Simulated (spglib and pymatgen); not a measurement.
Space group Cmcm (No. 63); a = 3.370 Å, b = 10.320 Å, c = 4.263 Å, α = β = γ = 90.00°

| atom | site | symmetry | x | y | z |
|---|---|---|---|---|---|
| Hf | 4c | m2m | 0.0000 | 0.1423 | 0.7500 |
| Pt | 4c | m2m | 0.0000 | 0.5931 | 0.2500 |

All Hf atoms are moved by 0.15 Å along [110], the rest is kept.

What space group results, and how do the sites split?

Monoclinic, point group m (order 2, from 8), Pearson symbol mP4. Sites in one of the equivalent settings:

Space group Pm (No. 6); a = 3.370 Å, b = 4.263 Å, c = 5.428 Å, α = 90.00°, β = 108.08°, γ = 90.00°

```json
[
 {"atom": "Hf", "site": "1b", "symmetry": "m", "x": "0.8577", "y": "0.5000", "z": "0.6877"},
 {"atom": "Hf", "site": "1a", "symmetry": "m", "x": "0.1423", "y": "0.0000", "z": "0.2570"},
 {"atom": "Pt", "site": "1b", "symmetry": "m", "x": "0.5931", "y": "0.5000", "z": "0.1862"},
 {"atom": "Pt", "site": "1a", "symmetry": "m", "x": "0.4069", "y": "0.0000", "z": "0.8138"}
]
```

The structure is the DFT-relaxed one (GGA, GGA+U or r2SCAN) of Materials Project entry mp-1007691. By spglib and pymatgen, symprec 0.01 Å.
